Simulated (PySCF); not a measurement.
Gas-phase reaction: 3 TiCl4 + 3 H2O + O3 = 3 TiCl2(OH)2 + 3 Cl2

Method: PySCF energies plus ideal-gas RRHO corrections (1 bar). † marks an energy on the PBE0/def2-TZVP geometry and frequencies; other levels use their own. MP2 freezes the core. 6-31G* has spherical d functions here. All species are closed-shell singlets. B3LYP is the form with VWN-RPA correlation. TiCl2(OH)2: computed as isolated molecules; such fragments, hydroxides, amides, oligomers or adducts are transient or little studied in the gas. MP2 isn't extrapolated to the basis-set limit; its ΔH°(298 K) is -154.3 kJ in def2-SVP and -147.1 kJ in def2-TZVPP. The harmonic model lacks anharmonicity and excited electronic states, which grow with temperature; levels with a mode under 35 cm⁻¹ are left out. Strong static correlation: O3. Soft modes under 120 cm⁻¹ make the harmonic entropy rough for TiCl4, TiCl2(OH)2.

| level | ΔE electronic, kJ | ΔH°(298 K), kJ | ΔS°(298 K), J/K | ΔG°(1000 K), kJ |
|---|---|---|---|---|
| B3LYP/6-31G* | -306 | -313 | -56 | -275 |
| HF/6-31G* | -503 | -512 | -56 | -475 |
| HF/def2-TZVP† | -433 | -439 | -50 | -409 |
| MP2/def2-TZVPP† | -140 | -147 | -50 | -117 |
| PBE0/def2-QZVP† | -249 | -256 | -50 | -225 |
| ωB97X-V/def2-TZVP† | -301 | -307 | -50 | -277 |
ΔH° is lowest at HF/6-31G* and highest at MP2/def2-TZVPP†. No reference value is set beside these.
